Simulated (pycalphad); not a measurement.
CALPHAD calculation (pycalphad, COST 507 light-alloy database (1999)), 1 atm. These are 1990s assessments: newer ones move some temperatures and phases.

Molar enthalpy of Zn-0.24Sn (at.%) in equilibrium (SER reference):

```tsv
T (K)	H (kJ/mol)	phases
850	23.10	liquid
810	21.84	liquid
770	20.59	liquid
730	19.33	liquid
710	18.71	liquid
690	13.95	hcp (Zn) + liquid
650	9.64	hcp (Zn) + liquid
610	8.47	hcp (Zn) + liquid
570	7.32	hcp (Zn) + liquid
530	6.19	hcp (Zn) + liquid
490	5.08	hcp (Zn) + liquid
470	4.51	hcp (Zn) + bct (Sn)
450	3.97	hcp (Zn) + bct (Sn)
410	2.90	hcp (Zn) + bct (Sn)
370	1.85	hcp (Zn) + bct (Sn)
330	0.81	hcp (Zn) + bct (Sn)
```

Cooling from 710 K to 470 K, across the freezing range, releases 14.2 kJ/mol, or 217 J/g. The slope is 31 J/(mol K) in the liquid and 27 J/(mol K) just below the solidus, where it includes any heat of precipitation. Liquidus 691 K, solidus 472 K. Changes were sought between steps of 20 K, so a narrower field can be missed.
